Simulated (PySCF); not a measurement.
Gas-phase reaction: 2 GeH₃ + C₆H₆ = 2 GeH₂ + 2 C₃H₄ (propyne)

Method: PySCF energies plus ideal-gas RRHO corrections (1 bar). † marks an energy on the PBE0/def2-TZVP geometry and frequencies; other levels use their own. 6-31G* has spherical d functions here. Open shells (unrestricted): GeH₃ (multiplicity 2); the rest are closed-shell singlets. B3LYP is the form with VWN-RPA correlation. Ge: all electrons, no relativistic terms. GeH₃, GeH₂: computed as isolated molecules; such fragments, hydroxides, amides, oligomers or adducts are transient or little studied in the gas. The harmonic model lacks anharmonicity and excited electronic states, which grow with temperature; levels with a mode under 35 cm⁻¹ are left out.

ΔH° and ΔS° at 298 K: B3LYP/6-31G* 357 kJ, 209 J/K; B3LYP/def2-TZVP† 333 kJ, 206 J/K; BLYP/def2-TZVP† 299 kJ, 206 J/K; M06-2X/def2-TZVP† 367 kJ, 206 J/K.

Question: With the heat capacities included, give log10 K (1 bar) at 800, 1200, 1400, 1600, 1800 K from B3LYP/6-31G*, B3LYP/def2-TZVP†, BLYP/def2-TZVP†, M06-2X/def2-TZVP†.

Answer: 
```
T (K)  B3LYP/6-31G*  B3LYP/def2-TZVP†  BLYP/def2-TZVP†  M06-2X/def2-TZVP†
-----  ------------  ----------------  ---------------  -----------------
800           -12.2             -10.8             -8.5              -13.0
1200           -4.4              -3.6             -2.1               -5.0
1400           -2.3              -1.5             -0.2               -2.8
1600           -0.7               0.0              1.1               -1.1
1800            0.6               1.1              2.1                0.2
```
